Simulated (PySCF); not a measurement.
Gas-phase reaction: B₂H₆ + 2 BH + 2 Cl₂ = 4 BH₂Cl

Method: PySCF energies plus ideal-gas RRHO corrections (1 bar). † marks an energy on the PBE0/def2-TZVP geometry and frequencies; other levels use their own. MP2 and CCSD(T) freeze the core. 6-31G* has spherical d functions here. All species are closed-shell singlets. BH₂Cl: computed as isolated molecules; such fragments, hydroxides, amides, oligomers or adducts are transient or little studied in the gas. MP2 isn't extrapolated to the basis-set limit; its ΔH°(298 K) is -1407.0 kJ in def2-SVP and -1324.1 kJ in def2-TZVPP. CCSD(T) isn't extrapolated to the basis-set limit; its ΔH°(298 K) is -1317.9 kJ in def2-SVP and -1241.1 kJ in def2-TZVPP. The harmonic model lacks anharmonicity and excited electronic states, which grow with temperature; levels with a mode under 35 cm⁻¹ are left out.

```csv
level,"ΔE electronic, kJ","ΔH°(298 K), kJ","ΔS°(298 K), J/K","ΔG°(1600 K), kJ"
CCSD(T)/def2-SVP†,-1334,-1318,-84,-1168
CCSD(T)/def2-TZVPP†,-1257,-1241,-84,-1091
HF/6-31G*,-1395,-1377,-83,-1230
M06-2X/def2-TZVP†,-1293,-1277,-84,-1128
MP2/def2-SVP†,-1423,-1407,-84,-1257
MP2/def2-TZVPP†,-1340,-1324,-84,-1174
PBE0/def2-TZVP,-1302,-1286,-84,-1137
r2SCAN/def2-TZVP†,-1334,-1318,-84,-1168
ωB97M-V/def2-TZVP†,-1277,-1261,-84,-1111
```
ΔH° is lowest at MP2/def2-SVP† and highest at CCSD(T)/def2-TZVPP†. No reference value is set beside these.
